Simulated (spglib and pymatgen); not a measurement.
## YBrO: a form to analyse

The cell below is in an arbitrary setting: basis, origin, orientation and order of atoms are not standard.

```yaml
crystal:
  lattice:
    - [0.00000, -4.42560, -10.03863]
    - [1.91634, 3.31920, 0.00000]
    - [1.91634, -1.10640, 20.07727]
  atoms:
    - { symbol: Br, position: [0.03051, 0.57457, 0.25697] }
    - { symbol: Br, position: [0.80875, 0.85281, 0.97873] }
    - { symbol: Br, position: [0.80875, 0.35281, 0.47873] }
    - { symbol: Br, position: [0.03051, 0.07457, 0.75697] }
    - { symbol: O, position: [0.28119, 0.82525, 0.00628] }
    - { symbol: O, position: [0.55807, 0.10212, 0.72941] }
    - { symbol: O, position: [0.55807, 0.60212, 0.22941] }
    - { symbol: O, position: [0.28119, 0.32525, 0.50628] }
    - { symbol: Y, position: [0.20586, 0.24992, 0.58162] }
    - { symbol: Y, position: [0.20586, 0.74992, 0.08162] }
    - { symbol: Y, position: [0.63340, 0.67746, 0.15408] }
    - { symbol: Y, position: [0.63340, 0.17746, 0.65408] }
```

**Question.** What is the symmetry of this crystal? Give space group, standard cell and sites.

**Answer.** Trigonal, point group -3m, Pearson symbol hR6; the primitive cell holds 6 atoms. Sites, in one of the equivalent choices of origin:

Space group R-3m, hexagonal axes (No. 166); a = b = 3.8327 Å, c = 30.1159 Å, α = β = 90.00°, γ = 120.00°

```
atom  site  symmetry       x       y       z
----  ----  --------  ------  ------  ------
Y       6c        3m  0.0000  0.0000  0.2862
Br      6c        3m  0.0000  0.0000  0.1109
O       6c        3m  0.0000  0.0000  0.3616
```

Structure: Materials Project mp-754031, relaxed with DFT. Analysis: spglib and pymatgen, 0.01 Å.
